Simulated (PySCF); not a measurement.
Gas-phase reaction: AlCl3.NH3 → AlHCl2 + HCl + NH

Computed with PySCF and rigid-rotor harmonic-oscillator thermochemistry at 1 bar. † marks an energy on the PBE0/def2-TZVP geometry and frequencies; other levels use their own. MP2 freezes the core. 6-31G* has spherical d functions here. Open shells (unrestricted): NH (multiplicity 3); the rest are closed-shell singlets. Adducts (AlCl3.NH3) have no counterpoise correction, and HF, PBE, BLYP, B3LYP and PBE0 lack dispersion. AlHCl2: computed as isolated molecules; such fragments, hydroxides, amides, oligomers or adducts are transient or little studied in the gas. MP2 isn't extrapolated to the basis-set limit; its ΔH°(298 K) is 696.8 kJ in def2-SVP and 713.7 kJ in def2-TZVPP. The harmonic model lacks anharmonicity and excited electronic states, which grow with temperature; levels with a mode under 35 cm⁻¹ are left out. Soft modes under 120 cm⁻¹ make the harmonic entropy rough for AlCl3.NH3.

ΔH° and ΔS° at 298 K: HF/6-31G* 512 kJ, 287 J/K; MP2/def2-SVP† 697 kJ, 284 J/K; PBE/def2-SVP 712 kJ, 286 J/K; PBE/def2-TZVP† 683 kJ, 284 J/K; PBE0/def2-QZVP† 681 kJ, 284 J/K; PBE0/def2-SVP† 702 kJ, 284 J/K.

With the heat capacities included, give log10 K (1 bar) at 500, 800, 1200, 1400, 2000 K from HF/6-31G*, MP2/def2-SVP†, PBE/def2-SVP, PBE/def2-TZVP†, PBE0/def2-QZVP†, PBE0/def2-SVP†.


```tsv
T (K)	HF/6-31G*	MP2/def2-SVP†	PBE/def2-SVP	PBE/def2-TZVP†	PBE0/def2-QZVP†	PBE0/def2-SVP†
500	-38.5	-57.9	-59.4	-56.5	-56.2	-58.4
800	-18.4	-30.6	-31.5	-29.7	-29.6	-30.9
1200	-7.3	-15.5	-16.1	-14.9	-14.8	-15.7
1400	-4.1	-11.2	-11.7	-10.7	-10.6	-11.4
2000	1.5	-3.5	-3.9	-3.2	-3.1	-3.7
```
